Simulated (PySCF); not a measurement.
Gas-phase reaction: borazine + 2 BCl3 + H2 = 3 BCl2NH2 + 2 BH

Method: PySCF energies (xtb for GFN2) plus ideal-gas RRHO corrections (1 bar). † marks an energy on the PBE0/def2-TZVP geometry and frequencies; other levels use their own. MP2 freezes the core. All species are closed-shell singlets. BCl2NH2: computed as isolated molecules; such fragments, hydroxides, amides, oligomers or adducts are transient or little studied in the gas. MP2 isn't extrapolated to the basis-set limit.

```tsv
level	ΔH°(298 K), kJ
GFN2-xTB	___
HF/def2-TZVP†	879
MP2/def2-SVP†	1048
MP2/def2-TZVPP†	1008
PBE/def2-SVP	1067
PBE0/def2-TZVP	___
r2SCAN/def2-TZVP†	___
LDA/def2-TZVP†	___
ωB97X-V/def2-TZVP†	988
```

Task: Fill in the missing entries.

Result: 
- GFN2-xTB, ΔH°(298 K), kJ: 1079
- PBE0/def2-TZVP, ΔH°(298 K), kJ: 1017
- r2SCAN/def2-TZVP†, ΔH°(298 K), kJ: 1045
- LDA/def2-TZVP†, ΔH°(298 K), kJ: 1126
